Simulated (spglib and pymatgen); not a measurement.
Nd4(GeS4)3: trigonal, a = 19.4263 Å, b = 19.4263 Å, c = 7.9949 Å, α = 90.00°, β = 90.00°, γ = 120.00°.

Problem. Give the spacings of the planes (013) and (102) and the angle between them.

Solution. d(013) = 2.632 Å, d(102) = 3.889 Å, angle between normals 11.8°; both lie in the zone [2 3 -1].

Problem. Give the spacings of the planes (-2 -1 3) and (-1 3 3) and the angle between them.

Solution. d(-2 -1 3) = 2.458 Å, d(-1 3 3) = 2.458 Å, angle between normals 39.1°; both lie in the zone [-12 3 -7].

Problem. Give the spacings of the planes (-2 2 3) and (121) and the angle between them.

Solution. d(-2 2 3) = 2.541 Å, d(121) = 4.977 Å, angle between normals 50.4°; both lie in the zone [-4 5 -6].

Coordinates from mp-560086 of the Materials Project (computed, not measured). Analysis: spglib and pymatgen, 0.01 Å.
